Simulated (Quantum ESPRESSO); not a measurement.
Zone-centre phonon calculation of ZnTe (F-43m, 2 atoms in the cell) at several settings

```xyz
2
Lattice="0.0000 3.0425 3.0425 3.0425 0.0000 3.0425 3.0425 3.0425 0.0000" Properties=species:S:1:pos:R:3 pbc="T T T"
Zn     3.0425     3.0425     3.0425
Te     1.5212     1.5212     1.5212
```

Base: Quantum ESPRESSO with LDA (PZ), GBRV 1.5 ultrasoft (LDA) pseudopotentials. Its settings: ecutwfc = 50 Ry; ecutrho = 250 Ry; occupations = smearing; smearing = gauss; degauss = 0.00147 Ry; potentials = {Zn: zn_lda_v1.uspp.F.UPF, Te: te_lda_v1.uspp.F.UPF}; K_POINTS = automatic 6 6 6 0 0 0; conv_thr = 1e-11 Ry. Starting volume 28.16 Å³ per atom.

Each line gives the change from the base single point and the result:

- ecutrho: 250 Ry → 400 Ry; occupations: smearing → fixed; smearing: gauss → default; degauss: 0.00147 Ry → default; pseudopotentials: {Zn: zn_lda_v1.uspp.F.UPF, Te: te_lda_v1.uspp.F.UPF} → {Zn: Zn_pbe_v1.uspp.F.UPF, Te: Te_pbe_v1.uspp.F.UPF}; nbnd: default → 21; ph.x.tr2_ph: default → 1e-14; ph.x.fildyn: default → dyn.G; ph.x.epsil: default → true; dynmat.x.fildyn: default → dyn.G; dynmat.x.asr: default → crystal [DFT, PBE, plane waves, SSSP 1.1.2 efficiency (PBE) pseudopotentials]: pressure 2.27 GPa; zone-centre frequencies (cm⁻¹; negative means imaginary) 0, 0, 0, 187, 187, 187; ε∞ at this k-point mesh, which may be far from converged in small-gap cells (xx, yy, zz) 10.7, 10.7, 10.7; Born charges at this mesh (mean of the diagonal, e) Zn 2.16, Te -2.16.
- ecutwfc: 50 Ry → 35 Ry; ecutrho: 250 Ry → 175 Ry; ph.x.tr2_ph: default → 1e-14; ph.x.fildyn: default → dyn.G; dynmat.x.fildyn: default → dyn.G; dynmat.x.asr: default → crystal: pressure -4.15 GPa; zone-centre frequencies (cm⁻¹; negative means imaginary) 0, 0, 0, 180, 180, 180.
- occupations: smearing → fixed; smearing: gauss → default; degauss: 0.00147 Ry → default; nbnd: default → 21; ph.x.tr2_ph: default → 1e-14; ph.x.fildyn: default → dyn.G; ph.x.epsil: default → true; dynmat.x.fildyn: default → dyn.G; dynmat.x.asr: default → crystal: pressure -2.15 GPa; zone-centre frequencies (cm⁻¹; negative means imaginary) 0, 0, 0, 181, 181, 181; ε∞ at this k-point mesh, which may be far from converged in small-gap cells (xx, yy, zz) 12.1, 12.1, 12.1; Born charges at this mesh (mean of the diagonal, e) Zn 2.21, Te -2.21.

The starting cell comes from a database of computed structures (which also holds hypothetical and non-ambient phases and stackings), without a prior relaxation at this level. Its lattice was rescaled by a random factor within 2.5 % of one.

Frequencies and response belong to this unrelaxed cell, and polar modes hold no LO-TO splitting.
